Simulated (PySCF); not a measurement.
C$_{2}$H$_{3}$O$_{2}$ (SMILES O=CC=[OH+]), charge +1, singlet, geometry from GFN2-xTB, with bond 4-1 at 1.3 times its length; BLYP/6-311G** (PySCF).

The PySCF input:
```python
from pyscf import gto, scf, dft

mol = gto.Mole()
mol.atom = '''
    C    -0.04396386    0.69544035    0.00935354
    C    -0.06464198   -0.82995851   -0.02787455
    O     0.95492356    1.40616129    0.09362745
    H    -1.31479354    1.35666003   -0.05984048
    O    -1.09460501   -1.41727701   -0.09392788
    H     0.92972043   -1.30803517    0.01232143
    H     1.86089146    0.99999905    0.14508080
'''
mol.basis = '6-311g**'
mol.charge = 1
mol.verbose = 4
mol.build()

mf = dft.RKS(mol)
mf.xc = 'blyp'
mf.init_guess = 'mod_huckel'
mf.kernel()
mf.analyze()
```

Output, abridged:

```
PySCF version 2.14.0

[INPUT] verbose = 4
[INPUT] num. atoms = 7
[INPUT] num. electrons = 30
[INPUT] charge = 1
[INPUT] spin (= nelec alpha-beta = 2S) = 0
[INPUT] symmetry False subgroup None
[INPUT] Mole.unit = angstrom
[INPUT] Symbol           X                Y                Z      unit          X                Y                Z       unit  Magmom
[...]
nuclear repulsion = 108.845815812721
number of shells = 44
number of NR pGTOs = 148
number of NR cGTOs = 90
basis = 6-311g**
ecp = {}

******** <class 'pyscf.dft.rks.RKS'> ********
method = RKS
initial guess = mod_huckel
damping factor = 0
level_shift factor = 0
DIIS = <class 'pyscf.scf.diis.CDIIS'>
diis_start_cycle = 1
diis_space = 8
diis_damp = 0
SCF conv_tol = 1e-09
SCF conv_tol_grad = None
SCF max_cycles = 50
direct_scf = True
direct_scf_tol = 1e-13
XC library pyscf.dft.libxc version 7.1.2
    S. Lehtola, C. Steigemann, M. J. T. Oliveira, and M. A. L. Marques,  SoftwareX 7, 1–5 (2018)
XC functionals = blyp
    A. D. Becke,  Phys. Rev. A 38, 3098 (1988)
    C. Lee, W. Yang, and R. G. Parr,  Phys. Rev. B 37, 785 (1988)
    B. Miehlich, A. Savin, H. Stoll, and H. Preuss,  Chem. Phys. Lett. 157, 200 (1989)
radial grids:
    Treutler-Ahlrichs [JCP 102, 346 (1995); DOI:10.1063/1.469408] (M4) radial grids

becke partition: Becke, JCP 88, 2547 (1988); DOI:10.1063/1.454033
pruning grids: <function nwchem_prune>
grids dens level: 3
symmetrized grids: False
atomic radii adjust function: <function treutler_atomic_radii_adjust>
small_rho_cutoff = 0
Set gradient conv threshold to 3.16228e-05
Initial guess from on-the-fly Huckel, doi:10.1021/acs.jctc.8b01089,
employing the updated GWH rule from doi:10.1021/ja00480a005.
Spherically averaged atomic HF for {'C', 'O', 'H'}

******** <class 'pyscf.scf.atom_hf.AtomSphAverageRHF'> ********
method = AtomSphAverageRHF
initial guess = minao
damping factor = 0
level_shift factor = 0
DIIS = <class 'pyscf.scf.diis.CDIIS'>
diis_start_cycle = 1
diis_space = 8
diis_damp = 0
SCF conv_tol = 1e-09
SCF conv_tol_grad = None
SCF max_cycles = 50
direct_scf = True
direct_scf_tol = 1e-13
atom = C
Set gradient conv threshold to 3.16228e-05
Initial guess from minao.
init E= -37.2816343044044
cycle= 1 E= -37.3259062926095  delta_E= -0.0443  |g|=    0  |ddm|= 0.388
cycle= 2 E= -37.3303559057107  delta_E= -0.00445  |g|=    0  |ddm|= 0.172
cycle= 3 E= -37.3309164465801  delta_E= -0.000561  |g|=    0  |ddm|= 0.0339
cycle= 4 E= -37.3309215208154  delta_E= -5.07e-06  |g|=    0  |ddm|= 0.00772
[...]

******** 1 electron system ********
Atomic HF for atom  H  converged. SCF energy = -0.499809815273282

[...]
tot grids = 85824
init E= -225.958098227392
[...]
cycle= 1 E= -214.294455450086  delta_E= 11.7  |g|= 6.34  |ddm|= 4.72
[...]
cycle= 2 E= -179.109589258242  delta_E= 35.2  |g|= 11.4  |ddm|= 20.9
[...]
cycle= 3 E= -220.418003298017  delta_E= -41.3  |g|= 4.94  |ddm|= 20.9
[...]
cycle= 4 E= -220.125304006775  delta_E= 0.293  |g|= 4.56  |ddm|= 5.17
[...]
cycle= 5 E= -227.795265055785  delta_E= -7.67  |g|=  1.2  |ddm|= 3.51
[...]
cycle= 6 E= -228.045430559086  delta_E= -0.25  |g|= 0.331  |ddm|= 0.689
[...]
cycle= 7 E= -228.066197470162  delta_E= -0.0208  |g|= 0.218  |ddm|= 0.476
[...]
cycle= 8 E= -228.077236207704  delta_E= -0.011  |g|= 0.0702  |ddm|= 0.157
[...]
cycle= 9 E= -228.077875961111  delta_E= -0.00064  |g|= 0.0422  |ddm|= 0.0635
[...]
cycle= 10 E= -228.07825716394  delta_E= -0.000381  |g|= 0.0163  |ddm|= 0.0306
[...]
cycle= 11 E= -228.078311672614  delta_E= -5.45e-05  |g|= 0.00492  |ddm|= 0.0145
[...]
cycle= 12 E= -228.078317457352  delta_E= -5.78e-06  |g|= 0.000599  |ddm|= 0.00384
[...]
cycle= 13 E= -228.078317525511  delta_E= -6.82e-08  |g|= 0.000266  |ddm|= 0.000771
[...]
cycle= 14 E= -228.078317542889  delta_E= -1.74e-08  |g|= 4.17e-05  |ddm|= 0.000281
[...]
cycle= 15 E= -228.078317543272  delta_E= -3.83e-10  |g|= 4.35e-06  |ddm|= 3.94e-05
[...]
Extra cycle  E= -228.078317543239  delta_E= 3.27e-11  |g|= 1.37e-05  |ddm|= 1.15e-05
converged SCF energy = -228.078317543239
**** SCF Summaries ****
Total Energy =                        -228.078317543239194
Nuclear Repulsion Energy =             108.845815812720588
One-electron Energy =                 -518.099536787366105
Two-electron Energy =                  181.175403431406323
Two-electron Coulomb Energy =          209.866283927182906
DFT Exchange-Correlation Energy =      -28.690880495776589
HOMO-LUMO gap [eV] =                     1.430384268287322
**** MO energy ****
[...]
 ** Mulliken pop on meta-lowdin orthogonal AOs  **
 ** Mulliken pop  **
 ** Mulliken atomic charges  **
charge of    0C =      0.32002
charge of    1C =      0.24132
charge of    2O =     -0.14144
charge of    3H =      0.20818
charge of    4O =     -0.16226
charge of    5H =      0.12487
charge of    6H =      0.40932

WARN: System has nonzero charge 1; the dipole moment is origin-dependent.
Location of origin: [0. 0. 0.]

Dipole moment(X, Y, Z, Debye):  3.25823,  2.56744,  0.23970
```
